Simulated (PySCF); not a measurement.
Gas-phase reaction: 2 WOF₄ + 4 FO = 2 WF₆ + 3 O₂

Computed with PySCF and rigid-rotor harmonic-oscillator thermochemistry at 1 bar. † marks an energy on the PBE0/def2-TZVP geometry and frequencies. MP2 freezes the core. Open shells (unrestricted): FO (multiplicity 2, electronic degeneracy 4), O₂ (multiplicity 3); the rest are closed-shell singlets. Spin-orbit splitting is ignored; it lowers the true energy and changes the entropy of FO. W: scalar-relativistic def2 core potential, no spin-orbit coupling. MP2 isn't extrapolated to the basis-set limit; its ΔH°(298 K) is -1213.5 kJ in def2-SVP and -1175.3 kJ in def2-TZVPP. The harmonic model lacks anharmonicity and excited electronic states, which grow with temperature; levels with a mode under 35 cm⁻¹ are left out. Soft modes under 120 cm⁻¹ make the harmonic entropy rough for WOF₄.

ΔH° and ΔS° at 298 K: BLYP/def2-TZVP† -1099 kJ, -229 J/K; M06-2X/def2-TZVP† -1157 kJ, -229 J/K; MP2/def2-SVP† -1213 kJ, -229 J/K.

**Question.** With the heat capacities included, give log10 K (1 bar) at 800, 1200, 1400, 1600, 2000 K from BLYP/def2-TZVP†, M06-2X/def2-TZVP†, MP2/def2-SVP†.

**Answer.** 
| T (K) | BLYP/def2-TZVP† | M06-2X/def2-TZVP† | MP2/def2-SVP† |
|---|---|---|---|
| 800 | 60.0 | 63.8 | 67.4 |
| 1200 | 36.2 | 38.7 | 41.2 |
| 1400 | 29.4 | 31.6 | 33.7 |
| 1600 | 24.3 | 26.2 | 28.1 |
| 2000 | 17.2 | 18.8 | 20.2 |
